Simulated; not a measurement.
# 1T-CaClBr monolayer in a perpendicular field

What dipole does a perpendicular field induce in the 1T-CaClBr monolayer, and does the gap follow? A positive field points along +c.

Calculated with an electronic-structure code; plane-wave DFT, PBE-D3(BJ), built-in PAW.

This is a report of a sequence of runs, with most program output left out.

## (1) The structure

The cell holds 3 atoms: 1 Br, 1 Ca and 1 Cl. Its edges and angles: a = 4.016 Å, b = 4.016 Å, c = 37.235 Å, α = 90.0°, β = 90.0°, γ = 120.0°. Vacuum lies along c.

## (2) Relaxing the slab

The starting cell is a guess, so the in-plane lattice and the atoms are relaxed first, with the slab cut off from its images along the normal.

input.yaml

```yaml
crystal:
  lattice:
    - [4.016226, 0.0, 0.0]
    - [-2.008113, 3.4781537433, 0.0]
    - [0.0, 0.0, 37.2347903352]
  atoms:
    - { symbol: Br, position: [0.6666666667, 0.3333333333, 0.4579050895] }
    - { symbol: Ca, position: [0.0, 0.0, 0.5043209896] }
    - { symbol: Cl, position: [0.3333333333, 0.6666666667, 0.5420949105] }
  periodic: [true, true, false]
kpoints:
  mp_grid: { grid: [12, 12, 1] }
hamiltonian:
  xc: pbe
  dispersion: d3bj
scf:
  occupations: { method: fermi_dirac, width: 0.05 }
  convergence: { dr2_threshold: 1.0e-09 }
relax:
  f_tol: 0.004
  max_steps: 90
  cell: {}
output:
  write_potential: true
  write_density: true
  volumetric_format: npy
```

Started as:

```sh
$ dft run input.yaml --threads 2 --pin off --max-ram 3072MiB --backend cpu --events-out ev --progress --plain --runs-dir out
```

Run time: 2 min. Hardware: 2 threads of Intel Xeon at 2.50GHz (Skylake/Cascade Lake), shared host; peak memory 0.72 GiB; 3.8 min of CPU time.

Step by step:

```csv
step,energy less that of the first step (eV),largest force component (eV/Å),volume (Å³)
1,0.0000,0.3480,520.13
2,-0.0217,0.1757,532.62
3,-0.0295,0.0922,541.57
4,-0.0327,0.0533,552.38
5,-0.0333,0.0025,552.90
6*,-0.0335,0.0025,552.90
```

Relaxation steps marked * repeat the geometry before them on a plane-wave basis chosen anew for their cell, so energy and pressure can jump there.

The run keeps the 6 symmetry operations that it works with, so distortions that break them were not tested.

```csv
cell as run,before,after,change
a (Å),4.016,4.141,+3.1 %
b (Å),4.016,4.141,+3.1 %
```

The atoms that moved most (Å, along periodic axes as changes of fractional coordinates times the final cell, across vacuum about the mean position):

```csv
atom,dx,dy,dz,length
Br1,0.000,0.000,0.080,0.080
Cl3,0.000,0.000,-0.056,0.056
Ca2,0.000,0.000,-0.024,0.024
```

The relaxed structure:

```cif
data_structure
_symmetry_space_group_name_H-M 'P 1'
_symmetry_Int_Tables_number 1
_cell_length_a 4.1408
_cell_length_b 4.1408
_cell_length_c 37.2348
_cell_angle_alpha 90.000
_cell_angle_beta 90.000
_cell_angle_gamma 120.000
_cell_volume 552.90
loop_
_atom_site_label
_atom_site_type_symbol
_atom_site_fract_x
_atom_site_fract_y
_atom_site_fract_z
_atom_site_occupancy
Br1 Br 0.66667 0.33333 0.46006 1
Ca2 Ca 0.00000 0.00000 0.50366 1
Cl3 Cl 0.33333 0.66667 0.54060 1
```

This step gave:

```yaml
gap_on_the_k_mesh: 5.129 eV
```

The lattice constant a goes from 4.016 to 4.141 Å.

## (3) Atoms held, field 0, start network

A sawtooth potential applies the field, turning back in the middle of the vacuum. With the dipole correction the typed value is the field outside the slab. The induced dipole is small, so the SCF threshold is tight.

The cell differs from the one that the last finished run ended in (c 37.235 → 20.999 Å).

input.yaml

```yaml
crystal:
  lattice:
    - [4.1407940873, 0.0, 0.0]
    - [-2.0703970436, 3.5860328714, 0.0]
    - [0.0, 0.0, 20.9987545172]
  atoms:
    - { symbol: Br, position: [0.6666666667, 0.3333333333, 0.4285968481] }
    - { symbol: Ca, position: [0.0, 0.0, 0.5059121634] }
    - { symbol: Cl, position: [0.3333333333, 0.6666666667, 0.5714031519] }
kpoints:
  mp_grid: { grid: [12, 12, 1] }
  band_path:
    path: [[0, 0, 0], [0.5, 0, 0], [0.33333333, 0.33333333, 0], [0, 0, 0]]
    npoints: 16
hamiltonian:
  xc: pbe
  dispersion: d3bj
scf:
  occupations: { method: fermi_dirac, width: 0.02585 }
  convergence: { dr2_threshold: 1.0e-10 }
efield:
  axis: 3
  dipole_correction: true
  ramp_position: 0.97
  ramp_width: 0.06
  amplitude: 0
output:
  dos: { projected: true, e_range: [-6, 5] }
  write_potential: true
  write_density: true
  volumetric_format: npy
  elf: true
```

The job ended after 23 s (2 threads; peak memory 0.51 GiB; 43 s of CPU time).

This step gave:

* dipole along the normal: 0.02156 e·Å
* gap along the path: 5.129 eV
* smallest direct gap along the path: 5.515 eV
* step between the vacuum levels: -0.2627 eV
* ionisation energy, upper face: 7.499 eV
* electron affinity, upper face: 2.370 eV
* ionisation energy, lower face: 7.761 eV
* gap, the smaller of path and mesh: 5.129 eV

Running mean over a fixed 2.8 Å (it still follows the layers) of the planar mean; the ramp of the sawtooth is left out. Electron's electrostatic potential energy less the Fermi level against z:

z (Å), electron's electrostatic potential energy less the Fermi level (eV) and a bar from the least value:
```
      3.0       5.20 ##############################
      3.5       5.20 ##############################
      4.0       5.20 ##############################
      4.5       5.20 ##############################
      5.0       5.20 ##############################
      5.5       5.19 ##############################
      6.0       5.17 ##############################
      6.5       5.07 ##############################
      7.0       4.57 ############################
      7.5       2.86 #######################
      8.0       0.64 #################
      8.5      -0.97 #############
      9.0      -2.69 ########
      9.5      -4.73 ##
     10.0      -5.56 
     10.5      -5.23 #
     11.0      -4.87 ##
     11.5      -4.16 ####
     12.0      -2.28 #########
     12.5      -0.22 ###############
     13.0       1.45 ####################
     13.5       3.21 ########################
     14.0       4.48 ############################
     14.5       4.85 #############################
     15.0       4.92 #############################
     15.5       4.93 #############################
     16.0       4.93 #############################
     16.5       4.94 #############################
     17.0       4.94 #############################
     17.5       4.94 #############################
     18.0       4.94 #############################
```

The density of states has structure finer than the step of the table below, so its rows give means over 0.2 eV, whole bins alone (the curve runs from -6 to 3.43 eV). Peaks (eV: height): -4.57: 9.96, -4.21: 52.2, -3.88: 21.3, -3.49: 23.6, -3.05: 13.6.

The density of states by energy, zero at the Fermi level of the run, which the smearing sets inside the gap; means over each step:

energy (eV), density of states (states/eV a cell) and a bar:
```
     -5.0        0.0 
     -4.8        1.6 #####
     -4.6        5.2 ###############
     -4.4        3.8 ###########
     -4.2        9.9 #############################
     -4.0        6.7 ####################
     -3.8        3.6 ##########
     -3.6        1.2 ###
     -3.4        7.3 #####################
     -3.2        3.2 #########
     -3.0       10.3 ##############################
     -2.8        6.5 ###################
     -2.6        1.5 ####
     -2.4        0.0 
     -2.2        0.0 
     -2.0        0.0 
     -1.8        0.0 
     -1.6        0.0 
     -1.4        0.0 
     -1.2        0.0 
     -1.0        0.0 
     -0.8        0.0 
     -0.6        0.0 
     -0.4        0.0 
     -0.2        0.0 
      0.0        0.0 
      0.2        0.0 
      0.4        0.0 
      0.6        0.0 
      0.8        0.0 
      1.0        0.0 
      1.2        0.0 
      1.4        0.0 
      1.6        0.0 
      1.8        0.0 
      2.0        0.0 
      2.2        0.0 
      2.4        0.0 
      2.6        1.2 ###
      2.8        2.4 #######
      3.0        3.7 ###########
      3.2        2.1 ######
```

Projected DOS per atom over height of the atomic layer and energy from the Fermi level. Layers: Br Ca Cl from below.

Values in states/eV, 22 rows by 3 columns, each cell a mean:
```
0.1 0.2 0.0
0.0 0.0 0.0
0.0 0.0 0.0
0.0 0.0 0.0
0.0 0.0 0.0
0.0 0.0 0.0
0.0 0.0 0.0
0.0 0.0 0.0
0.0 0.0 0.0
0.0 0.0 0.0
0.0 0.0 0.0
0.0 0.0 0.0
0.0 0.0 0.0
0.0 0.0 0.0
5.1 0.0 0.9
4.3 0.0 0.7
1.6 0.0 1.3
1.4 0.1 6.8
0.8 0.3 3.2
0.1 0.1 0.5
0.0 0.0 0.0
0.0 0.0 0.0
```
Columns: height of the atomic layer (Å) from 9 to 12.0 (not evenly spaced); rows upwards: energy from the Fermi level (eV) from -5.96 to 3.4.

The electronic bands at the labelled points (eV, zero at the Fermi level of the run, which the smearing sets inside the gap):

```csv
point,band 9,band 10,band 11,band 12,band 13,band 14,band 15,band 16
Γ,-3.87,-2.92,-2.56,-2.56,2.95,3.32,3.32,3.75
halfway,-3.87,-3.36,-2.81,-2.78,2.87,3.84,3.87,4.08
M,-3.89,-3.48,-3.04,-2.97,2.57,4.21,4.43,4.95
halfway,-4.02,-3.45,-3.20,-3.04,2.94,3.99,4.16,4.82
K,-4.09,-3.41,-3.39,-3.07,3.60,3.62,3.89,4.81
halfway,-3.93,-3.43,-2.91,-2.83,3.13,3.42,4.16,4.27
Γ,-3.87,-2.92,-2.56,-2.56,2.95,3.32,3.32,3.75
```

ELF in the ca plane at fractional y = 0.000, with atoms of Ca within 0.2 Å of it. It is the smooth field of the valence electrons, not physical close to the nuclei.

Ten even steps from '0' (0.00) to '9' (0.85), each cell a mean:
```
00000000000000000179999300000000000000000000
00000000000000111038995100000000000000000000
00000000000012455212321133210000000000000000
00000000000135788731002576531000000000000000
00000000000246889862015888742100000000000000
00000000000246899862016888752100000000000000
00000000000136788851014787642000000000000000
00000000000023566410101355421000000000000000
00000000000001232115762011100000000000000000
00000000000000000069998200000000000000000000
00000000000000000189999400000000000000000000
```
Columns run along c (16.0 Å, from fractional 0.16 to 0.92 of the cell), rows up along a (4.1 Å). Atoms in or near the plane, at fractional coordinates: Ca at (0.51, 0.00).

Valence density in the ca plane at fractional y = 0.000, with atoms of Ca within 0.2 Å of it. It is the smooth field of the valence electrons, not physical close to the nuclei.

Ten steps, logarithmic in the rise over the least value, from '0' (0.0 e/Å³) to '9' (6.5 e/Å³), each cell a mean:
```
00000000000000000268997310000000000000000000
00000000000000011146774210000000000000000000
00000000000000112223332111000000000000000000
00000000000001222221112222100000000000000000
00000000000001233321112332110000000000000000
00000000000001233321112332210000000000000000
00000000000001233221112222100000000000000000
00000000000000122222222221100000000000000000
00000000000000011134553211000000000000000000
00000000000000001257886310000000000000000000
00000000000000000269997410000000000000000000
```
Columns run along c (16.0 Å, from fractional 0.16 to 0.92 of the cell), rows up along a (4.1 Å). Atoms in or near the plane, at fractional coordinates: Ca at (0.51, 0.00).

Electrostatic potential energy in the ca plane at fractional y = 0.000, with atoms of Ca within 0.2 Å of it. With pseudopotentials it is smooth inside the atoms' cores, unlike the true potential.

Values in eV, 6 rows by 16 columns, each cell a mean:
```
  3   3   3   3   3   3   2  -3 -22 -20  -2   2   3   3   3   3
  3   3   3   3   3   3   2  -1  -7  -6   0   2   3   3   3   3
  3   3   3   3   3   3   1  -1   0  -1   0   2   3   3   3   3
  3   3   3   3   3   3   1  -1  -1  -1   0   2   3   3   3   3
  3   3   3   3   3   3   2  -1 -12 -10   0   2   3   3   3   3
  3   3   3   3   3   3   2  -4 -24 -22  -2   2   3   3   3   3
```
Columns run along c (16.0 Å, from fractional 0.09 to 0.85 of the cell; values clipped at the 3rd and 97th percentile), rows up along a (4.1 Å). Atoms in or near the plane, at fractional coordinates: Ca at (0.51, 0.00).

The gap is 5.13 eV, with the valence edge 7.50 eV and the conduction edge 2.37 eV under the upper vacuum level.

## (4) Atoms held, field 0.1 V/Å

Edit input.yaml of step 3 so:

```diff
@@ -23,7 +23,6 @@
   dipole_correction: true
-  ramp_position: 0.97
-  ramp_width: 0.06
-  amplitude: 0
+  ramp_position: 0.9286
+  ramp_width: 0.1429
+  amplitude: 0.1
 output:
-  dos: { projected: true, e_range: [-6, 5] }
   write_potential: true
@@ -31,2 +30 @@
   volumetric_format: npy
-  elf: true
```

Run time: 23 s. Hardware: 2 threads; peak memory 0.49 GiB.

The dipole is 0.0540 e·Å, 0.0325 e·Å from its value without field, and the gap 5.159 eV.

## (5) Atoms held, field -0.1 V/Å

Edit input.yaml of step 4 so:

```diff
@@ -25,3 +25,3 @@
   ramp_width: 0.1429
-  amplitude: 0.1
+  amplitude: -0.1
 output:
```

The job ended after 24 s (2 threads; peak memory 0.49 GiB).

The dipole is -0.0109 e·Å, -0.0325 e·Å from its value without field, and the gap 5.098 eV.

## (6) Response, atoms held

This step: plane-wave DFT, PBE-D3(BJ), built-in PAW; response to a field along the normal, atoms held.

The dipoles give the slope, and the difference of two potentials shows where the field is screened.

Numbers from this step:

```yaml
equivalent_conductor_thickness_p_eps_0ae: 3.958 Å
distance_between_the_outer_atoms: 2.999 Å
```

The dipole of the cell by applied field:

```csv
applied field (V/Å),dipole of the cell (e·Å)
-0.1000,-0.0109
0.0000,0.0216
0.1000,0.0540
```

Local field over the applied field, running mean. From the potentials at -0.1 and 0.1 V/Å; running mean over 2.5 Å. The local field over applied field by z:

```csv
z (Å),local field over applied field
4.08,1.000
4.52,0.999
4.96,0.998
5.40,0.995
5.83,0.986
6.27,0.962
6.71,0.909
7.15,0.812
7.58,0.681
8.02,0.539
8.46,0.405
8.90,0.303
9.33,0.252
9.77,0.246
10.21,0.258
10.79,0.278
11.23,0.294
11.67,0.323
12.10,0.386
12.54,0.485
12.98,0.607
13.42,0.736
13.85,0.852
14.29,0.932
14.73,0.973
15.17,0.990
15.60,0.997
16.04,0.999
16.48,1.000
16.92,1.000
```

Electrons, planar mean, per unit field. The induced electron density by z:

```csv
z (Å),induced electron density (e/Å³ per V/Å)
4.5,1.8e-6
5.0,7.0e-6
5.5,2.5e-5
6.0,8.8e-5
6.5,2.9e-4
7.0,8.3e-4
7.5,0.00208
8.0,0.00344
8.5,0.00212
9.0,5.4e-4
9.5,-4.8e-4
10.0,-0.00145
10.5,-2.8e-4
11.0,7.9e-4
11.5,5.0e-4
12.0,-5.6e-4
12.5,-0.00232
13.0,-0.00309
13.5,-0.00163
14.0,-6.0e-4
14.5,-2.0e-4
15.0,-5.8e-5
15.5,-1.6e-5
16.0,-4.3e-6
16.5,-1.1e-6
```

The smaller of the gaps on the path and on the k-mesh, counted as 0 under 0.03 eV; in a wide-gap layer a fall can come from a state in the tilted vacuum. Gap against applied field:

```csv
applied field (V/Å),gap (eV)
-0.1000,5.10
0.0000,5.13
0.1000,5.16
```

By hand: between -0.1 and 0.1 V/Å the dipole changes by 0.06496 e·Å, a slope of 0.3248 e·Å²/V. A perfect conductor of thickness t has p = ε₀AEt, so t = 180.95 × 0.3248 / 14.849 = 3.96 Å (e/ε₀ = 180.95 V·Å, A in Å²).

The induced dipole is that of a conductor 3.96 Å thick.

## (7) Summary of results

| Property | Result |
| --- | --- |
| gap without field | 5.13 eV |
| ionisation energy, upper face | 7.50 eV |
| electron affinity, upper face | 2.37 eV |
| step between the vacuum levels | -0.263 eV |
| equivalent conductor thickness, atoms held | 3.96 Å |

**Reading.** The induced dipole equals that of a perfect conductor 3.96 Å thick, while the outer atoms lie 3.00 Å apart; an out-of-plane ε follows only once a thickness t is chosen, by 1 − 1/ε = 3.96 Å / t. The two faces differ: the vacuum level above lies 0.26 eV lower than the one below. The gap goes from 5.13 eV to 5.10 eV at -0.1 V/Å. Semilocal functionals give gaps that are too small, and excitons are not included. Spin-orbit coupling is left out.

[Logs are printed without paths, hosts, clocks, repeated set-up lines and the standing remarks that a program may print on its own settings, such as how far it seeks lower states.]

[Hosts, paths, dates, database ids (printed as entryN), source tags and the programs' standing remarks are cut or masked in the printed files.]

[Maps of the electrostatic potential energy from the program leave out the sawtooth potential of an applied field or a dipole correction, so their vacuum need not be flat; planar profiles and work functions include it.]

[The density of states shown here was stored with 400 of the rows of the run's finer table, so its peaks can read low, often by over a quarter, or be missed, and its means over a window can be off by a tenth or more.]
